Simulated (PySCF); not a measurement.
Gas-phase reaction: 2 (HBO2)3 ⇌ 3 B2O3 + 3 H2O

Energies from PySCF, thermal terms from the rigid-rotor harmonic-oscillator model, ideal gas at 1 bar. 'Table' is the NASA 1993 thermochemical table (part measured, part estimated). S°(298 K) at PBE0/def2-TZVP differs from the NASA 1993 table for (HBO2)3 (+10 J/mol/K); whether the harmonic model or the table's entry is off was not settled. † marks an energy on the PBE0/def2-TZVP geometry and frequencies. MP2 freezes the core. All species are closed-shell singlets. MP2 isn't extrapolated to the basis-set limit; its ΔH°(298 K) is 1263.9 kJ in def2-SVP and 1255.6 kJ in def2-TZVPP. The harmonic model lacks anharmonicity and excited electronic states, which grow with temperature; levels with a mode under 35 cm⁻¹ are left out. Internal rotation in (HBO2)3 is treated as a harmonic vibration of one conformer, which makes the entropy rough. Soft modes under 120 cm⁻¹ make the harmonic entropy rough for B2O3. The table's entry may be an old estimate for (HBO2)3, B2O3 (not checked at source).

log10 K (1 bar standard state):

```tsv
T (K)	table	BLYP/def2-TZVP†	M06-2X/def2-TZVP†	MP2/def2-SVP†
600	-76.4	-55.5	-82.2	-73.0
800	-48.1	-32.5	-52.5	-45.6
1400	-12.4	-3.5	-14.9	-10.9
1800	-2.2	4.9	-4.0	-1.0
2000	1.4	7.7	-0.3	2.5
```
Ten kJ in ΔG° is worth 0.87 decades in K at 600 K and 0.26 at 2000 K.
